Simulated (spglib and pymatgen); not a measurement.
## Gd3B7W in Cmcm

Space group Cmcm (No. 63); a = 3.4900 Å, b = 16.1410 Å, c = 9.5213 Å, α = 90.00°, β = 90.00°, γ = 90.00°

```json
[
 {"atom": "Gd", "site": "8f", "symmetry": "m..", "x": "0.0000", "y": "0.1067", "z": "0.5614"},
 {"atom": "Gd", "site": "4c", "symmetry": "m2m", "x": "0.0000", "y": "0.2436", "z": "0.2500"},
 {"atom": "B", "site": "8f", "symmetry": "m..", "x": "0.0000", "y": "0.7271", "z": "0.0322"},
 {"atom": "B", "site": "8f", "symmetry": "m..", "x": "0.0000", "y": "0.6344", "z": "0.1474"},
 {"atom": "B", "site": "8f", "symmetry": "m..", "x": "0.0000", "y": "0.5205", "z": "0.0921"},
 {"atom": "B", "site": "4c", "symmetry": "m2m", "x": "0.0000", "y": "0.4583", "z": "0.2500"},
 {"atom": "W", "site": "4c", "symmetry": "m2m", "x": "0.0000", "y": "0.0537", "z": "0.2500"}
]
```

### Question
Generate every atomic position in the conventional cell.

### Answer
44 atoms, in fractional coordinates:

| atom | x | y | z |
|---|---|---|---|
| Gd | 0.0000 | 0.1067 | 0.5614 |
| Gd | 0.0000 | 0.1067 | 0.9386 |
| Gd | 0.0000 | 0.8933 | 0.0614 |
| Gd | 0.0000 | 0.8933 | 0.4386 |
| Gd | 0.5000 | 0.3933 | 0.0614 |
| Gd | 0.5000 | 0.3933 | 0.4386 |
| Gd | 0.5000 | 0.6067 | 0.5614 |
| Gd | 0.5000 | 0.6067 | 0.9386 |
| Gd | 0.0000 | 0.2436 | 0.2500 |
| Gd | 0.0000 | 0.7564 | 0.7500 |
| Gd | 0.5000 | 0.2564 | 0.7500 |
| Gd | 0.5000 | 0.7436 | 0.2500 |
| B | 0.0000 | 0.2729 | 0.5322 |
| B | 0.0000 | 0.2729 | 0.9678 |
| B | 0.0000 | 0.7271 | 0.0322 |
| B | 0.0000 | 0.7271 | 0.4678 |
| B | 0.5000 | 0.2271 | 0.0322 |
| B | 0.5000 | 0.2271 | 0.4678 |
| B | 0.5000 | 0.7729 | 0.5322 |
| B | 0.5000 | 0.7729 | 0.9678 |
| B | 0.0000 | 0.3656 | 0.6474 |
| B | 0.0000 | 0.3656 | 0.8526 |
| B | 0.0000 | 0.6344 | 0.1474 |
| B | 0.0000 | 0.6344 | 0.3526 |
| B | 0.5000 | 0.1344 | 0.1474 |
| B | 0.5000 | 0.1344 | 0.3526 |
| B | 0.5000 | 0.8656 | 0.6474 |
| B | 0.5000 | 0.8656 | 0.8526 |
| B | 0.0000 | 0.4795 | 0.5921 |
| B | 0.0000 | 0.4795 | 0.9079 |
| B | 0.0000 | 0.5205 | 0.0921 |
| B | 0.0000 | 0.5205 | 0.4079 |
| B | 0.5000 | 0.0205 | 0.0921 |
| B | 0.5000 | 0.0205 | 0.4079 |
| B | 0.5000 | 0.9795 | 0.5921 |
| B | 0.5000 | 0.9795 | 0.9079 |
| B | 0.0000 | 0.4583 | 0.2500 |
| B | 0.0000 | 0.5417 | 0.7500 |
| B | 0.5000 | 0.0417 | 0.7500 |
| B | 0.5000 | 0.9583 | 0.2500 |
| W | 0.0000 | 0.0537 | 0.2500 |
| W | 0.0000 | 0.9463 | 0.7500 |
| W | 0.5000 | 0.4463 | 0.7500 |
| W | 0.5000 | 0.5537 | 0.2500 |

Coordinates from mp-1190670 of the Materials Project (computed, not measured). Worked out with spglib and pymatgen to 0.01 Å.
